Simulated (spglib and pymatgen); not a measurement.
Total pair distribution g(r) of the ideal crystal, all pairs weighted alike, broadened by a Gaussian of σ = 0.08 Å:

```
r (Å) | g(r)
      2.1 |  0.00
      2.2 |  0.01
      2.3 | # 0.19
      2.4 | ######### 1.15
      2.5 | ################### 2.51
      2.6 | ############################## 3.94
      2.7 | ################### 2.55
      2.8 | ##### 0.69
      2.9 | # 0.09
      3.0 | # 0.07
      3.1 | ### 0.45
      3.2 | ######### 1.20
      3.3 | ##################### 2.72
      3.4 | ######################## 3.09
      3.5 | ######## 1.07
      3.6 | ### 0.43
      3.7 | ##### 0.64
      3.8 | ###### 0.73
      3.9 | ###### 0.74
      4.0 | #### 0.54
      4.1 | #### 0.56
      4.2 | ######## 1.10
      4.3 | ######## 1.07
      4.4 | ####### 0.96
      4.5 | #### 0.48
      4.6 | ##### 0.59
      4.7 | ####### 0.97
      4.8 | ####### 0.96
      4.9 | ######## 1.12
      5.0 | ######### 1.15
      5.1 | ##### 0.72
      5.2 | ##### 0.68
      5.3 | ######## 1.09
      5.4 | ########## 1.31
      5.5 | ######### 1.19
      5.6 | #### 0.59
      5.7 | ##### 0.68
      5.8 | ########### 1.43
      5.9 | ########## 1.36
      6.0 | ##### 0.63
```

### Question
To which candidate does the pair distribution belong?
A) Ta2PdSe6, C2/m (No. 12), a = 13.1379 Å, b = 3.3997 Å, c = 10.7514 Å, α = γ = 90.00°, β = 118.28°
B) Rb2PdSe2, Immm (No. 71), a = 3.8058 Å, b = 7.6628 Å, c = 10.1648 Å, α = β = γ = 90.00°
C) Cs2Pd3Se4, Fmmm (No. 69), a = 6.5640 Å, b = 11.1647 Å, c = 14.5573 Å, α = β = γ = 90.00°
D) Na2PdSe2, Cmc2₁ (No. 36), a = 3.7092 Å, b = 10.6853 Å, c = 11.2977 Å, α = β = γ = 90.00°

### Answer
A, Ta2PdSe6, C2/m (No. 12), a = 13.1379 Å, b = 3.3997 Å, c = 10.7514 Å, α = γ = 90.00°, β = 118.28°

Other candidates: Rb2PdSe2, DFT-relaxed, Materials Project mp-1069771; Na2PdSe2, DFT-relaxed, Materials Project mp-1078751; Cs2Pd3Se4, DFT-relaxed, Materials Project mp-11694.

Coordinates from mp-8436 of the Materials Project (computed, not measured). Analysis: spglib and pymatgen, 0.01 Å.
